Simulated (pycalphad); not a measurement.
Source of the numbers: pycalphad with the COST 507 light-alloy database (1999); pressure 1 atm. The database dates from 1999; later assessments differ in places, in temperatures and in the compounds included. Phase fractions are per mole of atoms.

Task: Give the equilibrium state of Al-30.85Cr (wt.%) at 1250 K.

Result: AL4CR, fraction 0.893, with 32.5 Cr wt.%; liquid, fraction 0.107, with 15.7 Cr wt.%.

Task: Give the equilibrium state of Al-30.85Cr (wt.%) at 700 K.

Result: 
```
T = 700.00 K, P = 101325 Pa, N = 1 mol of atoms
G = -38569 J/mol, H = -5935 J/mol, S = 46.62 J/(mol K)  (SER reference)
chemical potentials (J/mol): Al -26891, Cr -89009
phase             fraction      x(Al)      x(Cr)
AL4CR               0.7400     0.8000     0.2000
AL11CR2             0.2600     0.8462     0.1538
```

Database names, with the compositions (at.%) that they take in these runs: AL4CR: Al 80 Cr 20; AL11CR2: Al 85 Cr 15.
